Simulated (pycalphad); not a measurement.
## Phase fractions of W-4.388Al (wt.%)

Source of the numbers: pycalphad with the COST 507 light-alloy database (1999); pressure 1 atm. No gas phase is included, though pure Al would boil below 3050 K. The data set is of 1999 and partly superseded. Amounts are mole fractions of atoms. Kinetics are ignored, which matters at the lower temperatures.

| T (K) | bcc | liquid | AL2W | AL7W3 | AL4W |
|---|---|---|---|---|---|
| 3050 | 0.623 | 0.377 | - | - | - |
| 2950 | 0.647 | 0.353 | - | - | - |
| 2850 | 0.666 | 0.334 | - | - | - |
| 2750 | 0.682 | 0.318 | - | - | - |
| 2650 | 0.696 | 0.304 | - | - | - |
| 2550 | 0.708 | 0.292 | - | - | - |
| 2450 | 0.720 | 0.280 | - | - | - |
| 2350 | 0.732 | 0.268 | - | - | - |
| 2250 | 0.743 | 0.257 | - | - | - |
| 2150 | 0.755 | 0.245 | - | - | - |
| 2050 | 0.768 | 0.232 | - | - | - |
| 1950 | ___ | ___ | - | - | - |
| 1850 | 0.765 | - | 0.235 | - | - |
| 1750 | 0.784 | - | 0.216 | - | - |
| 1650 | 0.813 | - | 0.187 | - | - |
| 1550 | 0.872 | - | - | - | 0.128 |
| 1450 | 0.849 | - | - | - | 0.151 |
| 1350 | 0.830 | - | - | - | 0.170 |
| 1250 | 0.813 | - | - | - | 0.187 |
| 1150 | 0.798 | - | - | - | 0.202 |
| 1050 | 0.784 | - | - | - | 0.216 |
| 950 | 0.772 | - | - | - | 0.228 |
| 850 | ___ | - | - | - | ___ |
| 750 | 0.749 | - | - | - | 0.251 |
| 650 | 0.738 | - | - | - | 0.262 |
| 550 | 0.728 | - | - | - | 0.272 |

Problem. What belongs in the gaps?

Solution. 
- 1950, bcc: 0.784
- 1950, liquid: 0.216
- 850, bcc: 0.760
- 850, AL4W: 0.240

Database names, with the compositions (at.%) that they take in these runs: AL2W: Al 67 W 33; AL7W3: Al 70 W 30; AL4W: Al 80 W 20.
